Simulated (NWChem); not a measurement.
A series in which one site is exchanged, each optimised at PBE0/def2-SVP with NWChem, gas phase unless a solvent is named. All stand in one matching conformer (torsions within 35°), which need not be the lowest. This build's default masses of Se (78.918 u) and Br (79.917 u) are each other's, which moves their modes by up to 0.6 %.

A: OB(O)/C=C\Br (C2H4BBrO2; site = Br)
B: B(O)(O)/C=C\F (C$_{2}$H$_{4}$BFO$_{2}$; site = F)
C: OB(O)/C=C\Cl (C2H4BClO2; site = Cl)

Values for A:

| Item | Result |
|---|---|
| dipole (D), PBE0/def2-SVP | 3.36 |
| orbital gap (eV), PBE0/def2-SVP | 6.56 |
| highest harmonic frequency (cm⁻¹), PBE0/def2-SVP | 3955 |

Q: How do these values change for the other members?

A: 
```tsv
change from A	B	C
dipole (D), PBE0/def2-SVP	+0.32	+0.13
orbital gap (eV), PBE0/def2-SVP	+0.73	+0.21
highest harmonic frequency (cm⁻¹), PBE0/def2-SVP	+1	0
```
